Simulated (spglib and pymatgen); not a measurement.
The cell below is in an arbitrary setting: basis, origin, orientation and order of atoms are not standard.

```xyz
20
Lattice="12.5228 8.2769 3.9990 9.6476 -7.1145 8.6091 2.3385 5.3083 -4.6014" Properties=species:S:1:pos:R:3 pbc="T T T"
Br    11.5703    -0.2873     4.7812
Br    15.6227     1.9911     8.2143
Br     8.3472    -0.9461     3.8501
Br    14.0218    -1.3782     7.3613
Br    11.7219     7.6434     2.0936
Br     5.8235     1.1749     2.2927
Br     9.2929     2.3944     2.8700
Br    13.1711     3.0820     5.6342
Br     3.1763     1.8233     0.2284
Br    18.8458     2.6499     9.1454
Br    14.3691     6.9950     4.1579
Br    17.9000    -0.6906    10.1255
Nb     3.8378    -0.4140     1.7471
Nb    13.7076     9.2324     2.6392
Nb    19.0453     6.8418     5.9325
Nb    10.4861     0.1704     2.4616
Te     7.1908     3.6832    -0.4323
Te    16.7339     5.1089     6.0623
Te    12.6931    10.4434     0.2172
Te    10.4590    -3.4051     6.9332
```

Question: What is the symmetry of this crystal? Give space group, standard cell and sites.

Answer: Monoclinic, point group 2/m, Pearson symbol mP20; the primitive cell holds 20 atoms. Sites, in one of the equivalent choices of origin:

Space group P2/c (No. 13); a = 6.866 Å, b = 7.404 Å, c = 12.767 Å, α = γ = 90.00°, β = 97.75°

| atom | site | symmetry | x | y | z |
|---|---|---|---|---|---|
| Nb | 4g | 1 | 0.0685 | 0.3599 | 0.1483 |
| Te | 4g | 1 | 0.1820 | 0.0826 | 0.3041 |
| Br | 4g | 1 | 0.1461 | 0.6758 | 0.0431 |
| Br | 4g | 1 | 0.3588 | 0.2297 | 0.0670 |
| Br | 4g | 1 | 0.2454 | 0.5527 | 0.3030 |

Structure: Materials Project mp-28038, relaxed with DFT. By spglib and pymatgen, symprec 0.01 Å.
